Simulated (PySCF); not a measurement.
Gas-phase reaction: 3 SnO2 + 3 F2 ⇌ 3 SnF2 + 2 O3

Computed with PySCF (xtb for GFN2) and rigid-rotor harmonic-oscillator thermochemistry at 1 bar. † marks an energy on the PBE0/def2-TZVP geometry and frequencies; other levels use their own. CCSD(T) freezes the core. All species are closed-shell singlets. Sn: scalar-relativistic def2 core potential, no spin-orbit coupling. SnO2: computed as isolated molecules; such fragments, hydroxides, amides, oligomers or adducts are transient or little studied in the gas. CCSD(T) isn't extrapolated to the basis-set limit; its ΔH°(298 K) is -1424.0 kJ in def2-SVP and -1316.3 kJ in def2-TZVPP. The harmonic model lacks anharmonicity and excited electronic states, which grow with temperature; levels with a mode under 35 cm⁻¹ are left out. Strong static correlation: O3. Warning, large T1 diagnostic: O3, SnO2 (CCSD(T)/def2-SVP†).

| level | ΔE electronic, kJ | ΔH°(298 K), kJ | ΔS°(298 K), J/K | ΔG°(2000 K), kJ |
|---|---|---|---|---|
| BLYP/def2-TZVP† | -1349 | -1346 | -52 | -1215 |
| CCSD(T)/def2-SVP† | -1427 | -1424 | -52 | -1293 |
| GFN2-xTB | -1321 | -1313 | -54 | -1173 |
| HF/def2-TZVP† | -1501 | -1498 | -52 | -1367 |
| M06-2X/def2-TZVP† | -1415 | -1412 | -52 | -1281 |
| PBE/def2-SVP | -1446 | -1443 | -58 | -1299 |
| PBE/def2-TZVP† | -1364 | -1361 | -52 | -1230 |
| PBE0/def2-TZVP | -1417 | -1414 | -52 | -1283 |
| r2SCAN/def2-TZVP† | -1397 | -1393 | -52 | -1262 |
| ωB97X-V/def2-TZVP† | -1432 | -1428 | -52 | -1297 |
ΔH° is lowest at HF/def2-TZVP† and highest at GFN2-xTB. No reference value is set beside these.
